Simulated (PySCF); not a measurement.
Gas-phase reaction: WF₆ + 3 Cl₂ ⇌ WCl₆ + 3 F₂

Method: PySCF energies plus ideal-gas RRHO corrections (1 bar). † marks an energy on the PBE0/def2-TZVP geometry and frequencies; other levels use their own. CCSD(T) freezes the core. All species are closed-shell singlets. W: scalar-relativistic def2 core potential, no spin-orbit coupling. CCSD(T) isn't extrapolated to the basis-set limit. Warning, large T1 diagnostic: WCl₆, WF₆ (CCSD(T)/def2-SVP†).

```csv
level,"ΔH°(298 K), kJ"
BLYP/def2-TZVP†,1241
CCSD(T)/def2-SVP†,___
M06-2X/def2-TZVP†,___
PBE/def2-SVP,___
PBE0/def2-QZVP†,1274
PBE0/def2-TZVP,1243
r2SCAN/def2-TZVP†,1235
LDA/def2-TZVP†,___
ωB97M-V/def2-TZVP†,1283
ωB97X-V/def2-TZVP†,1294
```

### Question
What belongs in the gaps?

### Answer

- CCSD(T)/def2-SVP†, ΔH°(298 K), kJ: 1176
- M06-2X/def2-TZVP†, ΔH°(298 K), kJ: 1307
- PBE/def2-SVP, ΔH°(298 K), kJ: 1165
- LDA/def2-TZVP†, ΔH°(298 K), kJ: 1235
